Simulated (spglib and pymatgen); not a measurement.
```cif
data_Dy8Ge8Pd8
_chemical_formula_sum 'Dy8 Ge8 Pd8'
_space_group_name_H-M_alt 'Pmmn :1'
_space_group_IT_number 59
_space_group_name_Hall 'P 2 2ab -1ab'
_cell_length_a 4.34638
_cell_length_b 13.89919
_cell_length_c 7.48465
_cell_angle_alpha 90.000
_cell_angle_beta 90.000
_cell_angle_gamma 90.000
loop_
_space_group_symop_operation_xyz
  'x, y, z'
  '-x, -y, z'
  'x+1/2, -y+1/2, -z'
  '-x+1/2, y+1/2, -z'
  '-x+1/2, -y+1/2, -z'
  'x+1/2, y+1/2, -z'
  '-x, y, z'
  'x, -y, z'
loop_
_atom_site_label
_atom_site_type_symbol
_atom_site_symmetry_multiplicity
_atom_site_Wyckoff_symbol
_atom_site_fract_x
_atom_site_fract_y
_atom_site_fract_z
_atom_site_occupancy
Dy1 Dy 4 e 0.00000 0.24855 0.21258 1
Dy2 Dy 2 b 0.00000 0.50000 0.29087 1
Dy3 Dy 2 a 0.00000 0.00000 0.29680 1
Ge1 Ge 4 e 0.00000 0.14482 0.59155 1
Ge2 Ge 4 e 0.50000 0.09690 0.09090 1
Pd1 Pd 4 e 0.50000 0.39117 0.07658 1
Pd2 Pd 4 e 0.00000 0.34552 0.58246 1
```

Question: Decompose the zone-centre vibrations into irreducible representations and say which are IR or Raman active.

Answer: Point group mmm, 24 atoms in the primitive cell, 72 modes. Γ = 12Ag + 5B1g + 7B2g + 12B3g + 5Au + 12B1u + 12B2u + 7B3u. Acoustic: B1u + B2u + B3u. IR active: 11B1u + 11B2u + 6B3u. Raman active: 12Ag + 5B1g + 7B2g + 12B3g. Silent: 5Au. (Labels as in phonopy's character tables, standard setting.)

Structure: Materials Project mp-1190638, relaxed with DFT. (spglib and pymatgen; tolerance 0.01 Å.)
